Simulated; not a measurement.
Species: AlH2, charge 0, multiplicity 2. 
Geometry from a B3LYP-D3(BJ)/def2-TZVP optimisation:
```
Al
H 1 1.5996
H 1 1.5996 2 117.93
```
Charge 0, spin multiplicity 2.

Basis-set convergence of Hartree-Fock and MP2 correlation energies (hartree) with the program. Valence correlation only, unless marked. UHF or UKS for open shells. No spin-orbit coupling. No relativistic terms.

| basis | functions | E(HF) | E(corr, MP2) |
|---|---|---|---|
| cc-pV(D+d)Z | 33 | -243.02894 | -0.05578 |
| cc-pV(T+d)Z | 67 | -243.03762 | -0.06791 |
| cc-pV(Q+d)Z | 124 | -243.04018 | -0.07246 |
| cc-pV(5+d)Z | 210 | -243.04072 | -0.07424 |

Extrapolating the two largest sets (X = 4 and 5) as X^-3: E(corr) = (125·(-0.07424) - 64·(-0.07246))/61 = -0.0761 Eh, an estimate of the basis-set limit. The largest set recovers 97.5 % of it, the smallest 73.3 %.
